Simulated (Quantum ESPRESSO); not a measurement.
```
BeF2
1.0
    4.86504     0.00000     0.00000
   -2.43252     4.21325     0.00000
    0.00000     0.00000     5.33234
Be F
3 6
Direct
  0.00000   0.50000   0.66667
  0.50000   0.00000   0.00000
  0.50000   0.50000   0.33333
  0.79538   0.59075   0.50000
  0.20462   0.79538   0.83333
  0.40925   0.20462   0.16667
  0.20462   0.40925   0.50000
  0.79538   0.20462   0.83333
  0.59075   0.79538   0.16667
```
The cell was made here from a computed Materials Project entry: F4 and its equivalents moved by 0.04 Å along (0.00, 1.00, 0.00), space group kept. The parent is BeF2 in P6₂22; whether this form has been observed was not checked. Stability against distortions was not tested.

A lattice sum over point charges, one formal value an element (Be +2, F -1), with no Sternheimer factor, costs far less than a self-consistent run. Taken along the main axis of each site's self-consistent tensor, it gives:

```
site                        V along that axis, point charges (a.u.)
--------------------------  ---------------------------------------
F (atoms 4, 5, 6, 7, 8, 9)                                    0.245
```

Task: How do the values of the PAW reconstruction of the field gradient on a scalar-relativistic PBE ground state (a modified build of Quantum ESPRESSO, JTH datasets) compare?

Result: 
```json
[
 {"site": "F", "Vzz, PAW (a.u.)": "1.137", "PAW over point charges": "4.6"}
]
```
  Cores are frozen. Against all-electron runs on small test molecules, this scheme's |Vzz| missed by −6 to +4 % (−29 % in KF) on F.
